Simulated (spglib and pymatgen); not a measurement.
TbCrTeO₆ structure problem

This cell was written in a non-standard basis with a shifted origin.

```
TbCrTeO6
1.0
    2.59830     4.50039     9.84851
   -2.59830     4.50039     0.00000
   -2.59830     4.50039     9.84851
Cr O Tb Te
2 12 2 2
Cartesian
 -0.92705   7.08402  11.74701
 -0.92702   4.08374   6.82275
 -0.02788   8.43648  15.58586
 -2.62618   7.23163  10.66160
 -1.64875   5.62904   7.90816
 -1.64875   5.53867   2.98390
 -0.20534   5.53867  10.66160
  0.05038   8.48166  10.66160
  0.05038   2.68606   5.73735
 -1.90448   8.48166  12.83241
 -2.80364  10.12943  15.58586
 -1.90448  11.68684  17.75667
  0.77208   7.23163  12.83241
  0.77208   3.93609   7.90816
 -0.92705  10.08425  14.20913
  1.67125   5.58386   9.28488
 -3.52532   8.58413  11.74701
 -0.92705   7.08402   6.82275
```

Problem. Determine the space group and list the independent atoms.

Solution. Trigonal, point group -3m, Pearson symbol hP18; the primitive cell holds 18 atoms. Sites, in one of the equivalent choices of origin:

Space group P-31c (No. 163); a = 5.197 Å, b = 5.197 Å, c = 9.849 Å, α = 90.00°, β = 90.00°, γ = 120.00°

```json
[
 {"atom": "Tb", "site": "2b", "symmetry": "-3..", "x": "0.0000", "y": "0.0000", "z": "0.0000"},
 {"atom": "Cr", "site": "2c", "symmetry": "3.2", "x": "0.3333", "y": "0.6667", "z": "0.2500"},
 {"atom": "Te", "site": "2d", "symmetry": "3.2", "x": "0.6667", "y": "0.3333", "z": "0.2500"},
 {"atom": "O", "site": "12i", "symmetry": "1", "x": "0.3661", "y": "0.0100", "z": "0.3602"}
]
```

Coordinates from mp-1105332 of the Materials Project (computed, not measured). (spglib and pymatgen; tolerance 0.01 Å.)
